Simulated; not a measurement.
## Quick settings and what they miss: Ti₃Hg (P1, 8 atoms in the cell)

Self-consistent single point.

```xyz
8
Lattice="5.1771 0.0000 0.0000 0.0000 5.1771 0.0000 0.0000 0.0000 5.1771" Properties=species:S:1:pos:R:3 pbc="T T T"
Ti     2.6146     1.3115     0.0330
Ti     2.5553     3.8580     0.0378
Ti     1.3168    -0.0144     2.5645
Ti     3.8864     0.0141     2.5863
Ti     0.0034     2.5710     1.2556
Ti    -0.0122     2.6312     3.9124
Hg     2.5711     2.5985     2.5868
Hg     0.0073    -0.0272    -0.0335
```

Method of the run: PBEsol, default PAW files made with PBE (plane waves).

Base settings: basis.ecutwfc = 420 eV; kpoints.mp_grid.grid = 4 4 4; hamiltonian.xc = pbesol; hamiltonian.pseudopotentials = {kind: paw} (the program's default PAW files); scf.occupations.method = methfessel_paxton; scf.occupations.width = 0.272 eV.

Tight run (finer mesh or higher cutoff; not a proven limit): basis.ecutwfc: 420 eV → 590 eV; kpoints.mp_grid.grid: 4 4 4 → 6 6 6; scf.convergence.dr2_threshold: default (1e-07 eV) → 1e-09 eV. It gave Fermi level (on the code's own zero) 15.24 eV; pressure -3.94 GPa; largest force (vector length) 0.642 eV/Å.

Quick runs, as changes from the base:
- A: the base itself
- B: basis.ecutwfc: 420 eV → 335 eV; kpoints.mp_grid.grid: 4 4 4 → 2 2 2; scf.convergence.dr2_threshold: default (1e-07 eV) → 0.001 eV
- C: basis.ecutwfc: 420 eV → 250 eV; kpoints.mp_grid.grid: 4 4 4 → 6 6 6; scf.convergence.dr2_threshold: default (1e-07 eV) → 0.0001 eV
- D: basis.ecutwfc: 420 eV → 295 eV; hamiltonian.xc: pbesol → lda [LDA (PW92)]
- E: basis.ecutwfc: 420 eV → 335 eV; kpoints.mp_grid.grid: 4 4 4 → 6 6 6; scf.occupations.method: methfessel_paxton → fermi_dirac; scf.occupations.width: 0.272 eV → 0.136 eV; kpoints.mp_grid.shift: default → 0.5 0.5 0.5; scf.convergence.dr2_threshold: default (1e-07 eV) → 0.0001 eV

Energies are extrapolated to zero smearing width, which holds to low order in the width alone.

Dashes: time of A, B, D, under 30 s; energy of D, another energy zero.

† marks runs with another functional, U, potentials or spin treatment: their distance from the tight run is not a convergence error alone.

The count of work is k-points × plane waves × bands × iterations; it is no time. Core times come from one kind of shared machine and are given to one figure; runs under 30 s give none.

Pressures in the table are the program's without its Pulay estimate, at a fixed set of plane waves; the tight run's value above holds the estimate.

The starting cell comes from a database of computed structures (which also holds hypothetical and non-ambient phases and stackings), without a prior relaxation at this level. Its atoms were displaced at random from the sites of space group no. 223. Spin polarisation is off. In the base run, with a pressure of about -4 GPa the cell is away from its equilibrium volume at this level.

| run | energy less tight (meV/atom) | pressure less tight (GPa) | largest miss in a force vector (eV/Å) | count of work / tight | core time / tight (rough) |
|---|---|---|---|---|---|
| A | 3.1 | -0.02 | 0.031 | 0.14 | – |
| B | 35.4 | -2.08 | 0.039 | 0.015 | – |
| C | 1138.6 | -66.86 | 0.120 | 0.17 | 0.3 |
| D† | – | -19.71 | 0.045 | 0.097 | – |
| E | 27.4 | -2.19 | 0.040 | 0.31 | 0.4 |

Among the runs at the tight run's level, the energy misses run from 3.1 to 1138.6 meV/atom.

Left out of this page: 1 run of the series outside the window shown, repeating another row's setting, or not comparable.

Keys are those of the program.
